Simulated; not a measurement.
# What GeH2 (model cell, started as CdI2 type) distorts into, part 2 of 3

Aim: this structure of GeH2 (model cell, started as CdI2 type) is to be tested for unstable modes, and one is followed downhill.

DFT PBEsol, scalar-relativistic, plane waves, PAW.

So far, highest frequency on the path or at a solved wavevector (cm⁻¹): step 2 (the dispersion) 937. Also lowest frequency on the path (cm⁻¹): step 2 -731.

The structure was built from a prototype and need not be the compound's stable phase.

### 4. The mode frozen in, largest atomic shift 0.32 Å

The atoms are moved along the unstable eigenvector, the largest shift by 0.32 Å, with the cell fixed.

input.yaml

```yaml
crystal:
  lattice:
    - [3.2636993612, 0.0, 0.0]
    - [-1.6318496806, 2.8264465571, 0.0]
    - [0.0, 0.0, 2.887496109]
  atoms:
    - { symbol: Ge, position: [-0.0018989396, -0.0031179456, 0.0] }
    - { symbol: H, position: [0.4017460218, 0.7789962259, 0.2221277422] }
    - { symbol: H, position: [0.7350793551, 0.4456628925, 0.7778722578] }
kpoints:
  mp_grid: { grid: [12, 12, 16] }
hamiltonian:
  xc: pbesol
scf:
  occupations: { method: methfessel_paxton, width: 0.15 }
output:
  forces: true
  stress: true
  eigenvalues: true
```

On the command line:

```
> dft run input.yaml --threads 4 --pin off --max-ram 7168MiB --backend cpu --events-out ev --progress --plain --runs-dir out
```

Numbers of over 12 decimals in the logs are rounded to 6 here.

What it wrote:

```text
[...]
Crystal: 3 atoms, lattice volume = 26.636 Å³
Basis set: ecut = 420 eV, 525 PW (Γ), exchange–correlation on 48×48×40 points (8 copies of the dense FFT grid, shifted against one another)
Bands: 12, of which v1, the nominal top of the filled ones, is band 8 counted from 1 (7 counted from 0)
Symmetry: 1 space group operations
[...]
k-points: 1156 of 2304 (time reversal used)
[...]
--- Band table (eV; the first three rows and the last of 1156) ---
  k-point 0: bands = [... 4 lower, -16.5788, -5.4495, 7.6583, 11.1108, 11.9936, 13.4410, 15.1334, 16.3425]
  k-point 1: bands = [... 4 lower, -16.5803, -5.3866, 7.4351, 11.1507, 12.0481, 13.4235, 14.3286, 17.4748]
  k-point 2: bands = [... 4 lower, -16.5845, -5.1989, 6.7753, 11.2702, 12.2055, 13.1454, 13.9410, 17.6600]
  k-point 1155: bands = [... 4 lower, -16.5456, 1.1844, 2.1080, 5.2700, 6.5657, 11.3706, 14.3362, 15.0033]
[key lines of the parts left out:]
SCF converged after 5 iterations
Free energy (F): -4283.330137 eV
Fermi energy:    7.968996 eV
P = ⅓ Tr σ = 4.1016 GPa (41.016 kbar)
```

Elapsed: 5.6 s, on 4 threads of Arm Neoverse V2, shared host; peak memory 0.72 GiB.

This step gave:

* pressure: 4.102 GPa
* energy from the undistorted cell: -13.38 meV/atom

The energy, extrapolated to zero smearing, is -13.38 meV/atom against the undistorted cell.

The run ends at a pressure of 4.10 GPa, with forces up to 0.33 eV/Å.

### 5. Energy along the mode, all amplitudes (two of the runs are shown above)

An imaginary frequency means negative curvature, so the energy should fall and then rise again as anharmonic terms take over.

This step gave:

```yaml
depth_at_the_lowest_point_sampled: 13.38 meV/atom
largest_atomic_shift_at_that_point: 0.32 Å
```

The energy from the parent by largest atomic shift:

| largest atomic shift (Å) | energy from the parent (meV/atom) |
| --- | --- |
| 0.000 | 0 |
| 0.040 | -0.547 |
| 0.080 | -2.10 |
| 0.140 | -5.80 |
| 0.220 | -11.3 |
| 0.320 | -13.4 |
| 0.450 | 8.27 |

Displacement at unit largest shift by atom:

| atom | x (Å) | y (Å) | z (Å) | size |
| --- | --- | --- | --- | --- |
| Ge1 | -0.003 | -0.028 | 0.000 | 0.028 |
| H2 | 0.125 | 0.992 | 0.000 | 1.000 |
| H3 | 0.125 | 0.992 | 0.000 | 1.000 |

The lowest of the steps tried is at 0.32 Å, 13.4 meV/atom below the parent; the bottom of the well need not coincide with a step.

### 6. Relaxation from the frozen mode

Starting from the lowest point found, all atoms and the cell are let go, so that strain and other modes of the same symmetry can join in.

input.yaml: that of step 4 with these lines changed.

```diff
@@ -19 +19,6 @@
   eigenvalues: true
+relax:
+  adjacent_minimum: "off"
+  f_tol: 0.002
+  max_steps: 120
+  cell: { stress_tol: 0.03 }
```

What it wrote:

```text
[...]
Crystal: 3 atoms, lattice volume = 26.636 Å³
Basis set: ecut = 420 eV, 525 PW (Γ), exchange–correlation on 48×48×40 points (8 copies of the dense FFT grid, shifted against one another)
Bands: 12, of which v1, the nominal top of the filled ones, is band 8 counted from 1 (7 counted from 0)
Symmetry: 1 space group operations
[...]
k-points: 1156 of 2304 (time reversal used)
[...]
SCF iter   1: F=—  HF=-4283.331091 eV  |F-HF|=—  |Δ(HF+E_count)|=         —  Δρ=4.21e-3  dr2=2.53e-3  ethr=1.77e-3  ⟨swp⟩=4.9  Hψ=70021  notcnv=0
[...]
SCF iter   5: F=-4283.330137 eV  HF=-4283.330137 eV  |F-HF|=5.65e-8  |Δ(HF+E_count)|=   1.53e-7  S|Δr|=    0.00e0  Δρ=1.82e-5  dr2=3.82e-8  ethr=6.25e-10  ⟨swp⟩=5.1  Hψ=64937  notcnv=0
SCF 1 converged in 5 iterations: F = -4283.330137 eV  dr2 = 3.82e-8
[...]
relax step   1: F+E_penalty+E_count = -4283.33013714 eV  Δ(F+E_penalty+E_count) = +0.000e0 eV  max|allowed force component| = 2.895e-1 eV/Å  Δτ_max = 0.0000 Å  P = +4.102 GPa  Ω = 26.636 Å³  (5 SCF iters, dr2 threshold 1.00e-7 eV, accepted)
Crystal: 3 atoms, lattice volume = 28.482 Å³
Basis set: ecut = 420 eV, 573 PW (Γ), exchange–correlation on 48×48×40 points (8 copies of the dense FFT grid, shifted against one another)
[...]
SCF iter   5: F=-4283.391248 eV  HF=-4283.391248 eV  |F-HF|=4.80e-9  |Δ(HF+E_count)|=   9.96e-7  S|Δr|=    0.00e0  Δρ=2.70e-5  dr2=1.30e-7  ethr=1.87e-9  ⟨swp⟩=3.2  Hψ=57113  notcnv=0
SCF 2 converged in 5 iterations: F = -4283.391248 eV  dr2 = 1.30e-7
relax step   2: F+E_penalty+E_count = -4283.39124837 eV  Δ(F+E_penalty+E_count) = -6.111e-2 eV  max|allowed force component| = 2.609e-1 eV/Å  Δτ_max = 0.0843 Å  P = -0.759 GPa  Ω = 28.482 Å³  energy of the carried Pulay correction = -1.700e-3 eV  (5 SCF iters, dr2 threshold 3.00e-7 eV, accepted)
Crystal: 3 atoms, lattice volume = 29.215 Å³
[...]
SCF iter   6: F=-4283.436290 eV  HF=-4283.436290 eV  |F-HF|=4.39e-10  |Δ(HF+E_count)|=   6.68e-8  S|Δr|=    0.00e0  Δρ=5.88e-6  dr2=7.22e-9  ethr=1.87e-9  ⟨swp⟩=5.0  Hψ=62020  notcnv=0
SCF 3 converged in 6 iterations: F = -4283.436290 eV  dr2 = 7.22e-9
relax step   3: F+E_penalty+E_count = -4283.43628994 eV  Δ(F+E_penalty+E_count) = -4.504e-2 eV  max|allowed force component| = 4.333e-1 eV/Å  Δτ_max = 0.1206 Å  P = -1.888 GPa  Ω = 29.215 Å³  energy of the carried Pulay correction = -2.345e-3 eV  (6 SCF iters, dr2 threshold 3.00e-7 eV, accepted)
[... from here on, the SCF cycles and remarks between the steps are left out ...]
relax step   4: F+E_penalty+E_count = -4283.47419735 eV  Δ(F+E_penalty+E_count) = -3.791e-2 eV  max|allowed force component| = 4.690e-1 eV/Å  Δτ_max = 0.0504 Å  P = -1.334 GPa  Ω = 29.422 Å³  energy of the carried Pulay correction = -2.523e-3 eV  (5 SCF iters, dr2 threshold 3.00e-7 eV, accepted)
relax step   5: F+E_penalty+E_count = -4283.52358098 eV  Δ(F+E_penalty+E_count) = -4.938e-2 eV  max|allowed force component| = 1.634e-1 eV/Å  Δτ_max = 0.1080 Å  P = -0.832 GPa  Ω = 30.457 Å³  energy of the carried Pulay correction = -3.399e-3 eV  (5 SCF iters, dr2 threshold 3.00e-7 eV, accepted)
relax step   6: F+E_penalty+E_count = -4283.56209615 eV  Δ(F+E_penalty+E_count) = -3.852e-2 eV  max|allowed force component| = 2.555e-1 eV/Å  Δτ_max = 0.1529 Å  P = +0.337 GPa  Ω = 30.775 Å³  energy of the carried Pulay correction = -3.660e-3 eV  (5 SCF iters, dr2 threshold 3.00e-7 eV, accepted)
relax step   7: F+E_penalty+E_count = -4283.57967779 eV  Δ(F+E_penalty+E_count) = -1.758e-2 eV  max|allowed force component| = 3.314e-1 eV/Å  Δτ_max = 0.1954 Å  P = -1.699 GPa  Ω = 31.136 Å³  energy of the carried Pulay correction = -3.956e-3 eV  (6 SCF iters, dr2 threshold 3.00e-7 eV, accepted)
relax step   8: F+E_penalty+E_count = -4283.59037216 eV  Δ(F+E_penalty+E_count) = -1.069e-2 eV  max|allowed force component| = 8.183e-2 eV/Å  Δτ_max = 0.0466 Å  P = +0.376 GPa  Ω = 30.641 Å³  energy of the carried Pulay correction = -3.551e-3 eV  (5 SCF iters, dr2 threshold 3.00e-7 eV, accepted)
relax step   9: F+E_penalty+E_count = -4283.59422964 eV  Δ(F+E_penalty+E_count) = -3.857e-3 eV  max|allowed force component| = 3.881e-2 eV/Å  Δτ_max = 0.0463 Å  P = +0.718 GPa  Ω = 30.726 Å³  energy of the carried Pulay correction = -3.620e-3 eV  (4 SCF iters, dr2 threshold 3.00e-7 eV, accepted)
relax step  10: F+E_penalty+E_count = -4283.59062950 eV  Δ(F+E_penalty+E_count) = +3.600e-3 eV  max|allowed force component| = 1.090e-1 eV/Å  Δτ_max = 0.0525 Å  P = +0.314 GPa  Ω = 31.126 Å³  energy of the carried Pulay correction = -3.947e-3 eV  (5 SCF iters, dr2 threshold 3.00e-7 eV, rejected (line search))
relax step  11: F+E_penalty+E_count = -4283.59680144 eV  Δ(F+E_penalty+E_count) = -2.572e-3 eV  max|allowed force component| = 3.735e-2 eV/Å  Δτ_max = 0.0409 Å  P = +0.495 GPa  Ω = 30.910 Å³  energy of the carried Pulay correction = -3.771e-3 eV  (8 SCF iters, accepted)
relax step  12: F+E_penalty+E_count = -4283.60049837 eV  Δ(F+E_penalty+E_count) = -3.697e-3 eV  max|allowed force component| = 3.234e-2 eV/Å  Δτ_max = 0.0553 Å  P = -0.035 GPa  Ω = 31.215 Å³  energy of the carried Pulay correction = -4.020e-3 eV  (4 SCF iters, dr2 threshold 3.00e-7 eV, accepted)
relax step  13: F+E_penalty+E_count = -4283.60699423 eV  Δ(F+E_penalty+E_count) = -6.496e-3 eV  max|allowed force component| = 5.537e-2 eV/Å  Δτ_max = 0.1285 Å  P = -0.503 GPa  Ω = 31.282 Å³  energy of the carried Pulay correction = -4.074e-3 eV  (5 SCF iters, dr2 threshold 3.00e-7 eV, accepted)
relax step  14: F+E_penalty+E_count = -4283.60908206 eV  Δ(F+E_penalty+E_count) = -2.088e-3 eV  max|allowed force component| = 1.160e-1 eV/Å  Δτ_max = 0.1747 Å  P = -0.556 GPa  Ω = 30.856 Å³  energy of the carried Pulay correction = -3.727e-3 eV  (6 SCF iters, dr2 threshold 3.00e-7 eV, accepted)
relax step  15: F+E_penalty+E_count = -4283.62047467 eV  Δ(F+E_penalty+E_count) = -1.139e-2 eV  max|allowed force component| = 1.116e-1 eV/Å  Δτ_max = 0.0821 Å  P = +0.688 GPa  Ω = 30.161 Å³  energy of the carried Pulay correction = -3.151e-3 eV  (5 SCF iters, dr2 threshold 3.00e-7 eV, accepted)
relax step  16: F+E_penalty+E_count = -4283.62756088 eV  Δ(F+E_penalty+E_count) = -7.086e-3 eV  max|allowed force component| = 7.576e-3 eV/Å  Δτ_max = 0.0884 Å  P = +1.642 GPa  Ω = 30.059 Å³  energy of the carried Pulay correction = -3.066e-3 eV  (6 SCF iters, dr2 threshold 3.00e-7 eV, accepted)
relax step  17: F+E_penalty+E_count = -4283.59305722 eV  Δ(F+E_penalty+E_count) = +3.450e-2 eV  max|allowed force component| = 9.950e-2 eV/Å  Δτ_max = 0.1162 Å  P = -2.294 GPa  Ω = 31.222 Å³  energy of the carried Pulay correction = -4.025e-3 eV  (6 SCF iters, dr2 threshold 3.00e-7 eV, rejected (line search))
relax step  18: F+E_penalty+E_count = -4283.63419419 eV  Δ(F+E_penalty+E_count) = -6.633e-3 eV  max|allowed force component| = 2.762e-3 eV/Å  Δτ_max = 0.0193 Å  P = +0.453 GPa  Ω = 30.256 Å³  energy of the carried Pulay correction = -3.230e-3 eV  (8 SCF iters, accepted)
relax step  19: F+E_penalty+E_count = -4283.63438503 eV  Δ(F+E_penalty+E_count) = -1.908e-4 eV  max|allowed force component| = 6.839e-4 eV/Å  Δτ_max = 0.0051 Å  P = +0.099 GPa  Ω = 30.362 Å³  energy of the carried Pulay correction = -3.319e-3 eV  (3 SCF iters, dr2 threshold 3.00e-7 eV, accepted)
relax step  20: F+E_penalty+E_count = -4283.63438942 eV  Δ(F+E_penalty+E_count) = -4.395e-6 eV  max|allowed force component| = 1.356e-4 eV/Å  Δτ_max = 0.0011 Å  P = +0.013 GPa  Ω = 30.391 Å³  energy of the carried Pulay correction = -3.344e-3 eV  (3 SCF iters, dr2 threshold 9.45e-8 eV, accepted)
relax step  21: F+E_penalty+E_count = -4283.73135162 eV  Δ(F+E_penalty+E_count) = -9.696e-2 eV  max|allowed force component| = 1.367e-4 eV/Å  Δτ_max = 0.0000 Å  P = +3.453 GPa  Ω = 30.391 Å³  stress off target by 9.14e0 GPa  SCF on the basis re-selected at this cell (its energy is not comparable with the rows above)  (8 SCF iters)
relax step  22: F+E_penalty+E_count = -4283.78667199 eV  Δ(F+E_penalty+E_count) = -5.532e-2 eV  max|allowed force component| = 6.239e-4 eV/Å  Δτ_max = 0.0006 Å  P = +2.491 GPa  Ω = 31.080 Å³  energy of the carried Pulay correction = -7.068e-4 eV  (5 SCF iters, dr2 threshold 3.00e-7 eV, accepted)
relax step  23: F+E_penalty+E_count = -4283.82533926 eV  Δ(F+E_penalty+E_count) = -3.867e-2 eV  max|allowed force component| = 3.493e-3 eV/Å  Δτ_max = 0.0014 Å  P = +1.169 GPa  Ω = 31.827 Å³  energy of the carried Pulay correction = -1.556e-3 eV  (5 SCF iters, dr2 threshold 3.00e-7 eV, accepted)
relax step  24: F+E_penalty+E_count = -4283.85032531 eV  Δ(F+E_penalty+E_count) = -2.499e-2 eV  max|allowed force component| = 5.597e-3 eV/Å  Δτ_max = 0.0032 Å  P = +0.413 GPa  Ω = 32.332 Å³  energy of the carried Pulay correction = -2.202e-3 eV  (5 SCF iters, dr2 threshold 3.00e-7 eV, accepted)
relax step  25: F+E_penalty+E_count = -4283.86242455 eV  Δ(F+E_penalty+E_count) = -1.210e-2 eV  max|allowed force component| = 2.997e-3 eV/Å  Δτ_max = 0.0016 Å  P = +0.016 GPa  Ω = 32.579 Å³  energy of the carried Pulay correction = -2.564e-3 eV  (4 SCF iters, dr2 threshold 3.00e-7 eV, accepted)
relax step  26: F+E_penalty+E_count = -4283.86299803 eV  Δ(F+E_penalty+E_count) = -5.735e-4 eV  max|allowed force component| = 3.420e-4 eV/Å  Δτ_max = 0.0009 Å  P = -0.021 GPa  Ω = 32.590 Å³  energy of the carried Pulay correction = -2.592e-3 eV  (3 SCF iters, dr2 threshold 3.00e-7 eV, accepted)
relax step  27: F+E_penalty+E_count = -4283.86301525 eV  Δ(F+E_penalty+E_count) = -1.723e-5 eV  max|allowed force component| = 5.115e-4 eV/Å  Δτ_max = 0.0003 Å  P = +0.008 GPa  Ω = 32.578 Å³  energy of the carried Pulay correction = -2.576e-3 eV  (4 SCF iters, dr2 threshold 4.29e-9 eV, accepted)
relax step  28: F+E_penalty+E_count = -4283.87409248 eV  Δ(F+E_penalty+E_count) = -1.108e-2 eV  max|allowed force component| = 5.145e-4 eV/Å  Δτ_max = 0.0000 Å  P = +0.372 GPa  Ω = 32.578 Å³  stress off target by 1.08e0 GPa  SCF on the basis re-selected at this cell (its energy is not comparable with the rows above)  (8 SCF iters)
relax step  29: F+E_penalty+E_count = -4283.87610640 eV  Δ(F+E_penalty+E_count) = -2.014e-3 eV  max|allowed force component| = 7.771e-3 eV/Å  Δτ_max = 0.0026 Å  P = +0.099 GPa  Ω = 32.711 Å³  energy of the carried Pulay correction = -1.069e-4 eV  (4 SCF iters, dr2 threshold 3.00e-7 eV, accepted)
relax step  30: F+E_penalty+E_count = -4283.87612499 eV  Δ(F+E_penalty+E_count) = -1.859e-5 eV  max|allowed force component| = 1.403e-2 eV/Å  Δτ_max = 0.0088 Å  P = -0.046 GPa  Ω = 32.777 Å³  energy of the carried Pulay correction = -1.625e-4 eV  (4 SCF iters, dr2 threshold 1.58e-7 eV, accepted)
relax step  31: F+E_penalty+E_count = -4283.87621015 eV  Δ(F+E_penalty+E_count) = -8.516e-5 eV  max|allowed force component| = 7.755e-4 eV/Å  Δτ_max = 0.0062 Å  P = -0.010 GPa  Ω = 32.761 Å³  energy of the carried Pulay correction = -1.485e-4 eV  (4 SCF iters, dr2 threshold 1.23e-8 eV, accepted)
[...]
SCF iter   6: F=-4283.876412 eV  HF=-4283.876412 eV  |F-HF|=2.09e-11  |Δ(HF+E_count)|=  4.39e-10  S|Δr|=    0.00e0  Δρ=1.07e-7  dr2=5.22e-12  ethr=1.00e-12  ⟨swp⟩=5.4  Hψ=50368  notcnv=0
SCF 32 converged in 6 iterations: F = -4283.876412 eV  dr2 = 5.22e-12
relax step  32: F+E_penalty+E_count = -4283.87641233 eV  Δ(F+E_penalty+E_count) = -2.022e-4 eV  max|allowed force component| = 7.997e-4 eV/Å  Δτ_max = 0.0000 Å  P = -0.008 GPa  Ω = 32.761 Å³  stress off target by 2.84e-2 GPa  SCF on the basis re-selected at this cell (its energy is not comparable with the rows above)  (6 SCF iters)
[...]
SCF converged after 6 iterations
[...]
Free energy (F): -4283.876412 eV
[...]
Internal energy: -4283.875908 eV  (E = F + TS)
E sigma→0 (E₀):  -4283.876286 eV
Entropy (-TS):   -0.000505 eV (-0.168 meV/atom)
Fermi energy:    5.431315 eV
Step filling:    the computed levels leave a gap of 0.0237 eV = 0.2 smearing widths at the electron count; against every level under it full and every level over it empty, smearing changes F+E_penalty+E_count by -0.147 meV and its σ→0 estimate by -0.021 meV
[...]
--- Forces (eV/Å), atoms counted from 1 ---
  atom   1  Ge     0.00038686    -0.00007013    -0.00000512
  atom   2  H      0.00041284    -0.00013042    -0.00012322
  atom   3  H     -0.00079967     0.00020057     0.00012833
  max |Σ_I F_I| component: 2.86e-8 eV/Å
--- Stress (GPa, compression-positive) ---
       -0.022378       0.011561       0.000055
        0.011561      -0.006237       0.000297
        0.000055       0.000297       0.003202
  P = ⅓ Tr σ = -0.0085 GPa (-0.085 kbar)
--- Band table (eV; the first three rows and the last of 1156) ---
  k-point 0: bands = [... 4 lower, -18.8875, -6.9753, 3.4330, 6.0264, 6.0276, 7.8870, 15.0150, 15.7202]
  k-point 1: bands = [... 4 lower, -18.8916, -6.8972, 3.4855, 6.1077, 6.1089, 7.8895, 13.4547, 16.9337]
  k-point 2: bands = [... 4 lower, -18.9034, -6.6641, 3.6389, 6.3488, 6.3500, 7.8040, 11.6708, 17.8799]
  k-point 1155: bands = [... 4 lower, -18.8166, 1.0097, 1.0173, 1.1655, 3.2166, 10.4562, 10.4643, 11.9767]
--- Relaxed structure (29 steps of the walk, 27 accepted, 3 SCFs on fresh bases) ---
  F+E_penalty+E_count = -4283.87641233 eV   max|allowed force component| = 7.997e-4 eV/Å   (the final SCF, on the basis selected at the relaxed cell)
  cell:  # Å, volume = 32.7612 Å³
    - [3.431657, 0.917900, -4.458957419805928e-6]
    - [-0.920904, 3.430812, -1.3251476388084646e-5]
    - [-3.9449780065380535e-6, -1.5815334451222532e-5, 2.596248]
  atoms:
    - { symbol: Ge, position: [-0.121775, -0.092822, 8.424224949609372e-7] }
    - { symbol: H, position: [0.378273, 0.907206, 5.517994526912464e-5] }
    - { symbol: H, position: [0.878428, 0.407157, 0.999944] }
```

Wall time 4.5 min (4 threads); peak memory 0.87 GiB.

The steps of the relaxation (22 of 32):

| step | energy less that of the first step (eV) | largest force component (eV/Å) | pressure (GPa) | volume (Å³) |
| --- | --- | --- | --- | --- |
| 1 | 0.0000 | 0.2895 | 4.10 | 26.64 |
| 2 | -0.0611 | 0.2609 | -0.76 | 28.48 |
| 4 | -0.1441 | 0.4690 | -1.33 | 29.42 |
| 5 | -0.1934 | 0.1634 | -0.83 | 30.46 |
| 7 | -0.2495 | 0.3314 | -1.70 | 31.14 |
| 8 | -0.2602 | 0.0818 | 0.38 | 30.64 |
| 10 | -0.2605 | 0.1090 | 0.31 | 31.13 |
| 11 | -0.2667 | 0.0373 | 0.49 | 30.91 |
| 13 | -0.2769 | 0.0554 | -0.50 | 31.28 |
| 14 | -0.2789 | 0.1160 | -0.56 | 30.86 |
| 16 | -0.2974 | 0.0076 | 1.64 | 30.06 |
| 17 | -0.2629 | 0.0995 | -2.29 | 31.22 |
| 19 | -0.3042 | 0.0007 | 0.10 | 30.36 |
| 20 | -0.3043 | 0.0001 | 0.01 | 30.39 |
| 22 | -0.4565 | 0.0006 | 2.49 | 31.08 |
| 23 | -0.4952 | 0.0035 | 1.17 | 31.83 |
| 25 | -0.5323 | 0.0030 | 0.02 | 32.58 |
| 26 | -0.5329 | 0.0003 | -0.02 | 32.59 |
| 28* | -0.5440 | 0.0005 | 0.37 | 32.58 |
| 29 | -0.5460 | 0.0078 | 0.10 | 32.71 |
| 31 | -0.5461 | 0.0008 | -0.01 | 32.76 |
| 32* | -0.5463 | 0.0008 | -0.01 | 32.76 |

Relaxation steps marked * repeat the geometry before them on a plane-wave basis chosen anew for their cell, so energy and pressure can jump there. Other such steps can lie between the rows shown. Relaxation steps 10, 17 were tried and not accepted.

| cell as run | before | after | change |
| --- | --- | --- | --- |
| a (Å) | 3.264 | 3.552 | +8.8 % |
| b (Å) | 3.264 | 3.552 | +8.8 % |
| c (Å) | 2.887 | 2.596 | -10.1 % |
| γ (°) | 120.00 | 90.05 | -25.0 % |
| volume (Å³/atom) | 8.88 | 10.92 | +23.0 % |

The atoms that moved most (Å, as changes of fractional coordinates times the final cell):

| atom | dx | dy | dz | length |
| --- | --- | --- | --- | --- |
| H3 | 0.527 | -0.001 | 0.577 | 0.781 |
| H2 | -0.199 | 0.418 | -0.577 | 0.740 |
| Ge1 | -0.329 | -0.418 | 0.000 | 0.532 |

The relaxed structure:

```cif
data_structure
_symmetry_space_group_name_H-M 'P 1'
_symmetry_Int_Tables_number 1
_cell_length_a 3.5523
_cell_length_b 3.5523
_cell_length_c 2.5962
_cell_angle_alpha 90.001
_cell_angle_beta 90.000
_cell_angle_gamma 90.050
_cell_volume 32.76
loop_
_atom_site_label
_atom_site_type_symbol
_atom_site_fract_x
_atom_site_fract_y
_atom_site_fract_z
_atom_site_occupancy
Ge1 Ge 0.87822 0.90718 0.00000 1
H2 H 0.37827 0.90721 0.00006 1
H3 H 0.87843 0.40716 0.99994 1
```

This step gave:

```
pressure        : -0.008471 GPa
volume per atom : 10.92 Å³
```

The distorted start has space group P1; the relaxation ends in P4/mmm.

[end of part 2 of 3]

[Logs are printed without paths, hosts, clocks, repeated set-up lines and the standing remarks that a program may print on its own settings, such as how far it seeks lower states.]

[Hosts, paths, dates, database ids (printed as entryN), source tags and the programs' standing remarks are cut or masked in the printed files.]
